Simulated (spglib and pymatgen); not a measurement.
Space group P4₂/mnm (No. 136); a = b = 6.1908 Å, c = 8.8520 Å, α = β = γ = 90.00°

| atom | site | symmetry | x | y | z |
|---|---|---|---|---|---|
| Cs | 4d | -4.. | 0.0000 | 0.5000 | 0.2500 |
| H | 4e | 2.mm | 0.0000 | 0.0000 | 0.1865 |
| H | 4f | m.2m | 0.1886 | 0.1886 | 0.0000 |
| Pt | 2a | m.mm | 0.0000 | 0.0000 | 0.0000 |

**Question.** Describe the stacking of atomic layers parallel to (110) and the surface mesh of an ideal cut.

**Answer.** Surface mesh 8.755 Å × 8.852 Å, angle 90.0°, area 77.50 Å². The stacking repeats (up to a lateral shift) every 4.378 Å. Layers (atoms within 0.1 Å grouped), per mesh:

```
layer  height (Å)   atoms  gap to next (Å)
-----  ----------  ------  ---------------
1            0.00  H6 Pt2             1.65
2            1.65       H             0.54
3            2.19     Cs4             0.54
4            2.73       H             1.65
```

Structure: Materials Project mp-643010, relaxed with DFT. Worked out with spglib and pymatgen to 0.01 Å.
